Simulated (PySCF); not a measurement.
Gas-phase reaction: GeCl₂ + Cl₂ + GeH₄ → 2 GeH₂Cl₂

Energies from PySCF, thermal terms from the rigid-rotor harmonic-oscillator model, ideal gas at 1 bar. † marks an energy on the PBE0/def2-TZVP geometry and frequencies. CCSD(T) freezes the core. All species are closed-shell singlets. B3LYP is the form with VWN-RPA correlation. Ge: all electrons, no relativistic terms. CCSD(T) isn't extrapolated to the basis-set limit; its ΔH°(298 K) is -367.4 kJ in def2-SVP and -366.8 kJ in def2-TZVPP. The harmonic model lacks anharmonicity and excited electronic states, which grow with temperature; levels with a mode under 35 cm⁻¹ are left out.

ΔH° and ΔS° at 298 K: B3LYP/def2-TZVP† -309 kJ, -134 J/K; CCSD(T)/def2-SVP† -367 kJ, -134 J/K; CCSD(T)/def2-TZVPP† -367 kJ, -134 J/K.

Question: With the heat capacities included, give log10 K (1 bar) at 600, 1000, 1200, 2000, 2500 K from B3LYP/def2-TZVP†, CCSD(T)/def2-SVP†, CCSD(T)/def2-TZVPP†.

Answer: 
```
T (K)  B3LYP/def2-TZVP†  CCSD(T)/def2-SVP†  CCSD(T)/def2-TZVPP†
-----  ----------------  -----------------  -------------------
600                20.0               25.1                 25.0
1000                9.3               12.4                 12.4
1200                6.7                9.3                  9.2
2000                1.6                3.1                  3.1
2500                0.1                1.3                  1.3
```
